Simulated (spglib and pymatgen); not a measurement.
Film: Dy2FeCo3, R-3m, hexagonal axes (No. 166), a = b = 5.1983 Å, c = 11.9307 Å, α = β = 90.00°, γ = 120.00°.

Substrate: GaN, P6₃mc (No. 186), a = b = 3.1889 Å, c = 5.1924 Å, α = β = 90.00°, γ = 120.00°; face (001).

Task: Find a small coincidence cell for low-index faces of Dy2FeCo3 on GaN (001), and its misfit.

Result: This is not unique; one that fits is lattice matching after Zur and McGill, cells up to 250 Å², about 3 % in length and 1 % in angle, strain as put on the film; geometry alone, chemistry at the interface ignored.

```
film face  film meshes  substrate meshes  area (Å²)  side 1 (Å)  side 2 (Å)  angle (°)  strain 1 (%)  strain 2 (%)
---------  -----------  ----------------  ---------  ----------  ----------  ---------  ------------  ------------
(001)                7                19      167.3       13.90       13.90       60.0          +1.1          +1.1
(100)                4                28      246.6       12.76       19.91       76.1          -2.0          +1.4
(110)                5                20      176.1       12.76       14.61       70.9          +0.9          -2.2
(012)                5                15      132.1       11.50       11.50       87.8          +2.3          -0.3
```

GaN: Structure: Materials Project mp-804, relaxed with DFT.

Coordinates from mp-1225366 of the Materials Project (computed, not measured). Analysis: spglib and pymatgen, 0.01 Å.
